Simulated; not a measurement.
Breaking a bond: Mg₂, singlet.

RMP2 = MP2 on RHF/cc-pVDZ, frozen core; RCCSD(T) = CCSD(T) on RHF/cc-pVDZ, frozen core; UMP2 = MP2 on UHF/cc-pVDZ, frozen core; UCCSD(T) = CCSD(T) on UHF/cc-pVDZ, frozen core run with an electronic-structure code; MRCISD+Q = FIC MRCISD+Q on CASSCF(4,8)/cc-pVDZ, frozen core run with an electronic-structure code; NEVPT4(SD) = unnamed code with FIC NEVPT4(SD) on CASSCF(4,8)/cc-pVDZ, frozen core; RCCSDT = CCSDT on RHF/cc-pVDZ, frozen core; RCCSDT(Q) = CCSDT(Q) on RHF/cc-pVDZ, frozen core run with an electronic-structure code; UCCSDT = CCSDT on UHF/cc-pVDZ, frozen core run with an electronic-structure code; UCCSDT(Q) = CCSDT(Q) on UHF/cc-pVDZ, frozen core; RKS-BLYP = unnamed code with restricted BLYP/cc-pVDZ; UKS-BLYP = unrestricted BLYP/cc-pVDZ run with an electronic-structure code; RKS-PBE0 = restricted PBE0/cc-pVDZ; UKS-PBE0 = unrestricted PBE0/cc-pVDZ run with an electronic-structure code; RKS-PBE = restricted PBE/cc-pVDZ; UKS-PBE = unrestricted PBE/cc-pVDZ run with an electronic-structure code; FCI = full CI/cc-pVDZ, frozen core.

All curves are set to zero at 4.81 Å and compared with full CI in the same basis at 4.81, 5.36, 5.87, 6.45, 7.17, 7.86, 8.86, 9.73, 10.79 Å.

Task: Order the methods by the spread of their error (largest minus smallest) over these points.

Result: RCCSDT(Q) has the smallest spread and UKS-PBE the largest. In order (kJ/mol): RCCSDT(Q) 0.01, UCCSDT(Q) 0.01, RCCSDT 0.05, UCCSDT 0.05, MRCISD+Q 0.23, UMP2 0.23, RMP2 0.23, UCCSD(T) 0.27, RCCSD(T) 0.27, NEVPT4(SD) 0.31, RKS-BLYP 1.61, UKS-BLYP 1.61, RKS-PBE0 2.40, UKS-PBE0 2.40, RKS-PBE 2.99, UKS-PBE 2.99.

Errors against full CI at some of the points (kJ/mol):

```tsv
method	5.87 Å	7.17 Å	9.73 Å	10.79 Å
RCCSDT(Q)	0.0	0.0	0.0	0.0
UCCSDT(Q)	0.0	0.0	0.0	0.0
RCCSDT	0.0	0.0	0.0	0.0
UCCSDT	0.0	0.0	0.0	0.0
MRCISD+Q	-0.1	-0.2	-0.2	-0.2
UMP2	0.2	0.2	0.2	0.2
RMP2	0.2	0.2	0.2	0.2
UCCSD(T)	-0.2	-0.2	-0.3	-0.3
RCCSD(T)	-0.2	-0.2	-0.3	-0.3
NEVPT4(SD)	-0.2	-0.3	-0.3	-0.3
RKS-BLYP	-0.2	-1.1	-1.5	-1.5
UKS-BLYP	-0.2	-1.1	-1.5	-1.5
RKS-PBE0	2.2	2.4	2.3	2.3
UKS-PBE0	2.2	2.4	2.3	2.3
RKS-PBE	2.6	3.0	3.0	2.9
UKS-PBE	2.6	3.0	3.0	2.9
```

At the minimum RCCSD(T), UCCSD(T), MRCISD+Q, NEVPT4(SD) lies far from FCI: another state is possible. The unrestricted determinant behind UMP2, UCCSD(T), UCCSDT, UCCSDT(Q) is spin-contaminated at 2.71 to 3.69 Å (<S²> up to 0.6, against 0.00 for a pure singlet).
